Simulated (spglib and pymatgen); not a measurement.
Space group R3m, hexagonal axes (No. 160); a = b = 5.3774 Å, c = 26.0748 Å, α = β = 90.00°, γ = 120.00°

| atom | site | symmetry | x | y | z |
|---|---|---|---|---|---|
| Na | 3a | 3m | 0.0000 | 0.0000 | 0.6250 |
| Na | 3a | 3m | 0.0000 | 0.0000 | 0.0053 |
| Na | 3a | 3m | 0.0000 | 0.0000 | 0.4945 |
| Tl | 3a | 3m | 0.0000 | 0.0000 | 0.3715 |
| Tl | 3a | 3m | 0.0000 | 0.0000 | 0.8752 |
| Tl | 3a | 3m | 0.0000 | 0.0000 | 0.7538 |
| Tl | 3a | 3m | 0.0000 | 0.0000 | 0.2496 |

Problem. Compute the powder pattern for Cu Kα radiation (λ = 1.54184 Å).

Solution. Simulated powder pattern, Cu Kα, λ = 1.54184 Å (kinematic, ideal powder, no thermal factors, no anomalous dispersion; the 30 strongest lines at most, above 1 %, up to 2θ = 90°):

| 2θ (°) | I/Imax (%) | hkl |
|---|---|---|
| 20.25 | 100 | (0 1 -1 2) |
| 20.44 | 27 | (0006) |
| 33.32 | 82 | (1 1 -2 0) |
| 33.56 | 79 | (0 1 -1 8) |
| 39.31 | 19 | (2 0 -2 2) |
| 39.41 | 32 | (1 1 -2 6) |
| 39.61 | 22 | (1 0 -1 10) |
| 48.02 | 30 | (2 0 -2 8) |
| 52.46 | 17 | (1 2 -3 2) |
| 52.70 | 9.9 | (0 2 -2 10) |
| 52.95 | 5.4 | (0 1 -1 14) |
| 59.55 | 16 | (3 0 -3 0) |
| 59.70 | 31 | (1 2 -3 8) |
| 60.16 | 14 | (1 0 -1 16) |
| 63.65 | 8.1 | (3 0 -3 6)+(0 3 -3 6) |
| 63.80 | 11 | (2 1 -3 10) |
| 64.02 | 3.1 | (2 0 -2 14) |
| 64.31 | 2.1 | (0 0 0 18) |
| 69.98 | 9.9 | (2 2 -4 0) |
| 70.54 | 9.0 | (0 2 -2 16) |
| 73.71 | 6.6 | (3 1 -4 2) |
| 73.78 | 5.4 | (2 2 -4 6) |
| 74.12 | 4.2 | (1 2 -3 14) |
| 74.39 | 8.3 | (1 1 -2 18) |
| 79.89 | 14 | (3 1 -4 8) |
| 80.28 | 13 | (2 1 -3 16) |
| 83.33 | 2.5 | (0 4 -4 2) |
| 83.53 | 5.7 | (1 3 -4 10) |
| 84.32 | 1.1 | (1 0 -1 22) |
| 89.36 | 5.4 | (0 4 -4 8) |

Structure: Materials Project mp-1221203, relaxed with DFT. Worked out with spglib and pymatgen to 0.01 Å.
